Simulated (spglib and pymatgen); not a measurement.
Y$_{6}$RhI$_{10}$ in P-1

Space group P-1 (No. 2); a = 7.698 Å, b = 9.613 Å, c = 9.724 Å, α = 107.33°, β = 97.04°, γ = 104.74°

| atom | site | symmetry | x | y | z |
|---|---|---|---|---|---|
| Y | 2i | 1 | 0.5315 | 0.2220 | 0.4184 |
| Y | 2i | 1 | 0.1469 | 0.3738 | 0.3319 |
| Y | 2i | 1 | 0.6154 | 0.5425 | 0.2560 |
| Rh | 1h | -1 | 0.5000 | 0.5000 | 0.5000 |
| I | 2i | 1 | 0.1476 | 0.0458 | 0.2259 |
| I | 2i | 1 | 0.2365 | 0.4087 | 0.0333 |
| I | 2i | 1 | 0.7168 | 0.2385 | 0.1502 |
| I | 2i | 1 | 0.0480 | 0.6877 | 0.4086 |
| I | 2i | 1 | 0.4113 | 0.1256 | 0.6796 |

Question: Generate every atomic position in the conventional cell.

Answer: 17 atoms, in fractional coordinates:

| atom | x | y | z |
|---|---|---|---|
| Y | 0.4685 | 0.7780 | 0.5816 |
| Y | 0.5315 | 0.2220 | 0.4184 |
| Y | 0.1469 | 0.3738 | 0.3319 |
| Y | 0.8531 | 0.6262 | 0.6681 |
| Y | 0.3846 | 0.4575 | 0.7440 |
| Y | 0.6154 | 0.5425 | 0.2560 |
| Rh | 0.5000 | 0.5000 | 0.5000 |
| I | 0.1476 | 0.0458 | 0.2259 |
| I | 0.8524 | 0.9542 | 0.7741 |
| I | 0.2365 | 0.4087 | 0.0333 |
| I | 0.7635 | 0.5913 | 0.9667 |
| I | 0.2832 | 0.7615 | 0.8498 |
| I | 0.7168 | 0.2385 | 0.1502 |
| I | 0.0480 | 0.6877 | 0.4086 |
| I | 0.9520 | 0.3123 | 0.5914 |
| I | 0.4113 | 0.1256 | 0.6796 |
| I | 0.5887 | 0.8744 | 0.3204 |

Coordinates from mp-1207685 of the Materials Project (computed, not measured). (spglib and pymatgen; tolerance 0.01 Å.)
